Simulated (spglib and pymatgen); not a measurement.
Space group Pc (No. 7); a = 6.0999 Å, b = 6.3568 Å, c = 9.5567 Å, α = 90.00°, β = 129.65°, γ = 90.00°

| atom | site | symmetry | x | y | z |
|---|---|---|---|---|---|
| Zn | 2a | 1 | 0.1469 | 0.3264 | 0.2294 |
| Si | 2a | 1 | 0.3890 | 0.1740 | 0.9760 |
| Cu | 2a | 1 | 0.6454 | 0.6742 | 0.2232 |
| Cu | 2a | 1 | 0.8889 | 0.1530 | 0.4726 |
| S | 2a | 1 | 0.5159 | 0.3313 | 0.2161 |
| S | 2a | 1 | 0.0293 | 0.6739 | 0.2348 |
| S | 2a | 1 | 0.7366 | 0.1760 | 0.9724 |
| S | 2a | 1 | 0.2704 | 0.1415 | 0.4798 |

Problem. Compute the powder pattern for Co Kα radiation (λ = 1.79026 Å).

Solution. Simulated powder pattern, Co Kα, λ = 1.79026 Å (kinematic, ideal powder, no thermal factors, no anomalous dispersion; the 30 strongest lines at most, above 1 %, up to 2θ = 90°):

| 2θ (°) | d (Å) | I/Imax (%) | hkl |
|---|---|---|---|
| 21.45 | 4.810 | 4.6 | (011) |
| 21.98 | 4.696 | 6.0 | (100)+(-1 0 2) |
| 23.47 | 4.401 | 7.0 | (-1 1 1) |
| 27.42 | 3.777 | 4.4 | (-1 1 2)+(110) |
| 28.16 | 3.679 | 3.6 | (002) |
| 32.65 | 3.184 | 100 | (012) |
| 32.72 | 3.178 | 50 | (020) |
| 34.13 | 3.050 | 90 | (-2 0 2) |
| 35.73 | 2.918 | 5.3 | (021) |
| 36.98 | 2.823 | 98 | (-1 1 3)+(111) |
| 37.03 | 2.819 | 47 | (-1 2 1) |
| 40.67 | 2.576 | 6.2 | (-2 1 3)+(-2 1 1) |
| 47.96 | 2.203 | 17 | (210) |
| 47.96 | 2.202 | 16 | (-2 1 4) |
| 48.00 | 2.201 | 17 | (-2 2 2) |
| 50.25 | 2.108 | 4.2 | (-2 2 1)+(-2 2 3) |
| 58.24 | 1.839 | 36 | (004) |
| 58.35 | 1.836 | 69 | (032) |
| 62.97 | 1.714 | 37 | (-3 1 1) |
| 62.98 | 1.714 | 37 | (-3 1 5) |
| 63.02 | 1.713 | 36 | (-3 2 3) |
| 68.42 | 1.592 | 11 | (024) |
| 68.56 | 1.589 | 4.9 | (040) |
| 69.26 | 1.575 | 11 | (202) |
| 69.27 | 1.575 | 11 | (-2 0 6) |
| 69.37 | 1.573 | 42 | (230)+(-2 3 4) |
| 71.05 | 1.540 | 14 | (-1 2 5)+(123) |
| 71.19 | 1.538 | 7.1 | (-1 4 1) |
| 78.72 | 1.411 | 3.7 | (222) |
| 78.73 | 1.411 | 3.8 | (-2 2 6) |

The structure is the DFT-relaxed one (GGA, GGA+U or r2SCAN) of Materials Project entry mp-1189702. (spglib and pymatgen; tolerance 0.01 Å.)
